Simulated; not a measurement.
Input (RI-MP2/def2-QZVPP):
A basis named .json is the Basis Set Exchange file of that set.

Input for the program:
```yaml
crystal:
  periodic: [false, false, false]
  atoms:
    - {symbol: Pb, position_ang: [0.00598624, -0.00793743, 0.79534056]}
    - {symbol: Br, position_ang: [1.21098420, -1.82920560, -0.95920018]}
    - {symbol: Br, position_ang: [-1.22500910, 1.84780187, -0.90416912]}
basis:
  gaussian:
    orbitals: def2-QZVPP.json
    fitting: {mean_field: def2-universal-jkfit, correlation: def2-QZVPP-RIFIT.json}
total_charge: -1
magnetization: {spin_polarized: true, initial_magnetization: 1}
correlation: {method: mp2, electrons: outside_noble_gas}
```

End of the output:

```
integrals: 0.48 GiB planned
783 factors; integrals over basis functions are off by at most 1.3e0 eV
861 factors; integrals over basis functions are off by at most 1.3e1 eV
mean field: 1.59 GiB planned
mean field evaluation 1: about -145225.1633 eV, gradient 1.0e1 eV
mean field evaluation 2: about -145225.7404 eV, gradient 6.9e0 eV
mean field evaluation 4: about -145225.9475 eV, gradient 7.0e-1 eV
mean field evaluation 8: about -145225.9585 eV, gradient 2.1e-6 eV
mean field -145225.95845472 eV, -5336.9555355207 hartree, gradient 2.1e-6 eV, S^2 0.761233; 2 other end points of the search recorded, 0 dependent functions left out
37 core orbitals not correlated
reference -145225.95845472 eV, -5336.9555355207 hartree; 10, 9 occupied and 213, 214 virtual orbitals, 861 factors
second order -11.82745350 eV of doubles, -0.00000000 eV of singles
Total energy: -145237.78590822 eV, -5337.3901864199 hartree
```
